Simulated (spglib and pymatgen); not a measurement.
Lu$_{4}$Hf$_{3}$O$_{12}$: a form to analyse

The cell below is in an arbitrary setting: basis, origin, orientation and order of atoms are not standard.

```xyz
38
Lattice="-3.7004 4.0623 11.8534 -6.2037 -0.4641 -0.1084 1.3243 -4.8355 3.7929" Properties=species:S:1:pos:R:3 pbc="T T T"
Hf    -3.7015     0.1029    12.8921
Hf    -3.5151    -2.2645     6.4812
Hf    -2.6969     0.0030     3.1800
Hf    -2.7777     1.2247     6.8364
Hf    -3.4342    -3.4861     2.8247
Hf    -6.2108     1.6979     8.6225
Lu    -3.7808    -1.2357     9.7136
Lu    -6.1316     3.0365    11.8009
Lu    -6.6394    -1.6333     7.7263
Lu    -5.7762    -1.0922     1.8265
Lu    -5.5889     0.2470     5.0643
Lu    -2.9187     2.4794    10.5103
Lu    -0.6231    -2.5085     4.5969
Lu    -6.9936    -0.6786    11.0042
O     -2.9197     0.3111    10.8796
O     -5.4332    -3.0110     2.8304
O     -7.8349    -0.5141    13.0398
O     -5.6917    -0.2116     9.1405
O     -4.9124     2.8814     9.8168
O     -5.1352     0.1058    14.4463
O     -2.8428    -2.4543     4.5117
O     -2.9414    -0.6821     7.7052
O     -4.2206     2.0124    12.3740
O     -5.3798    -1.8400     5.7786
O     -4.7897     0.5062     2.9045
O     -8.5166     3.5798    11.8203
O     -1.5058     0.3354     1.4231
O     -4.7061    -2.5969     8.2381
O     -3.3692     0.1928     5.1494
O     -3.2705    -1.5793     1.9560
O     -6.9926     1.4897    10.6349
O     -6.9825     0.2854     6.7223
O     -1.3957    -1.7790     9.6943
O     -4.9999    -1.0806    11.6977
O     -0.8321    -0.4215     3.8826
O     -1.4222    -2.7677     6.7567
O     -4.7771     1.6950     7.0682
O     -8.2811     1.8509     8.3664
```

Q: Determine the space group and list the independent atoms.

A: Triclinic, point group -1, Pearson symbol aP38; the primitive cell holds 38 atoms. Sites, in one of the equivalent choices of origin:

Space group P-1 (No. 2); a = 6.2220 Å, b = 6.2867 Å, c = 12.4805 Å, α = 99.33°, β = 99.30°, γ = 99.39°

| atom | site | symmetry | x | y | z |
|---|---|---|---|---|---|
| Lu | 2i | 1 | 0.7005 | 0.3902 | 0.1814 |
| Lu | 2i | 1 | 0.6103 | 0.1353 | 0.4034 |
| Lu | 2i | 1 | 0.1412 | 0.3105 | 0.0530 |
| Lu | 2i | 1 | 0.3124 | 0.6093 | 0.3178 |
| Hf | 2i | 1 | 0.0070 | 0.0059 | 0.2518 |
| Hf | 2i | 1 | 0.3919 | 0.8573 | 0.0940 |
| Hf | 2i | 1 | 0.1453 | 0.3241 | 0.5535 |
| O | 2i | 1 | 0.6828 | 0.0402 | 0.2032 |
| O | 2i | 1 | 0.0709 | 0.9178 | 0.0930 |
| O | 2i | 1 | 0.6777 | 0.0568 | 0.7142 |
| O | 2i | 1 | 0.9633 | 0.1057 | 0.4114 |
| O | 2i | 1 | 0.4295 | 0.1695 | 0.0374 |
| O | 2i | 1 | 0.4122 | 0.1803 | 0.5378 |
| O | 2i | 1 | 0.8148 | 0.4089 | 0.0315 |
| O | 2i | 1 | 0.0775 | 0.3195 | 0.2216 |
| O | 2i | 1 | 0.4293 | 0.5833 | 0.1583 |
| O | 2i | 1 | 0.1738 | 0.5749 | 0.4639 |
| O | 2i | 1 | 0.0790 | 0.3070 | 0.7104 |
| O | 2i | 1 | 0.5904 | 0.4302 | 0.3420 |

Structure: Materials Project mp-676653, relaxed with DFT. By spglib and pymatgen, symprec 0.01 Å.
